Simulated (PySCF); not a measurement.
Gas-phase reaction: BH3 + 2 BCl ⇌ BHCl2 + 2 BH

Energies from PySCF (xtb for GFN2), thermal terms from the rigid-rotor harmonic-oscillator model, ideal gas at 1 bar. † marks an energy on the PBE0/def2-TZVP geometry and frequencies; other levels use their own. MP2 freezes the core. 6-31G* has spherical d functions here. All species are closed-shell singlets. B3LYP is the form with VWN-RPA correlation. MP2 isn't extrapolated to the basis-set limit; its ΔH°(298 K) is 179.0 kJ in def2-SVP and 177.8 kJ in def2-TZVPP. The harmonic model lacks anharmonicity and excited electronic states, which grow with temperature; levels with a mode under 35 cm⁻¹ are left out.

```json
[
 {"level": "B3LYP/def2-TZVP†", "ΔE electronic, kJ": "196", "ΔH°(298 K), kJ": "185", "ΔS°(298 K), J/K": "-3", "ΔG°(1200 K), kJ": "183"},
 {"level": "BLYP/def2-TZVP†", "ΔE electronic, kJ": "205", "ΔH°(298 K), kJ": "194", "ΔS°(298 K), J/K": "-3", "ΔG°(1200 K), kJ": "193"},
 {"level": "GFN2-xTB", "ΔE electronic, kJ": "306", "ΔH°(298 K), kJ": "296", "ΔS°(298 K), J/K": "0", "ΔG°(1200 K), kJ": "288"},
 {"level": "HF/6-31G*", "ΔE electronic, kJ": "161", "ΔH°(298 K), kJ": "150", "ΔS°(298 K), J/K": "-4", "ΔG°(1200 K), kJ": "150"},
 {"level": "M06-2X/def2-TZVP†", "ΔE electronic, kJ": "189", "ΔH°(298 K), kJ": "178", "ΔS°(298 K), J/K": "-3", "ΔG°(1200 K), kJ": "176"},
 {"level": "MP2/def2-TZVPP†", "ΔE electronic, kJ": "188", "ΔH°(298 K), kJ": "178", "ΔS°(298 K), J/K": "-3", "ΔG°(1200 K), kJ": "176"},
 {"level": "PBE/def2-SVP", "ΔE electronic, kJ": "203", "ΔH°(298 K), kJ": "193", "ΔS°(298 K), J/K": "-3", "ΔG°(1200 K), kJ": "191"},
 {"level": "PBE0/def2-QZVP†", "ΔE electronic, kJ": "196", "ΔH°(298 K), kJ": "185", "ΔS°(298 K), J/K": "-3", "ΔG°(1200 K), kJ": "184"},
 {"level": "PBE0/def2-TZVP", "ΔE electronic, kJ": "196", "ΔH°(298 K), kJ": "185", "ΔS°(298 K), J/K": "-3", "ΔG°(1200 K), kJ": "183"},
 {"level": "ωB97M-V/def2-TZVP†", "ΔE electronic, kJ": "194", "ΔH°(298 K), kJ": "183", "ΔS°(298 K), J/K": "-3", "ΔG°(1200 K), kJ": "181"}
]
```
ΔH° is lowest at HF/6-31G* and highest at GFN2-xTB. No reference value is set beside these.
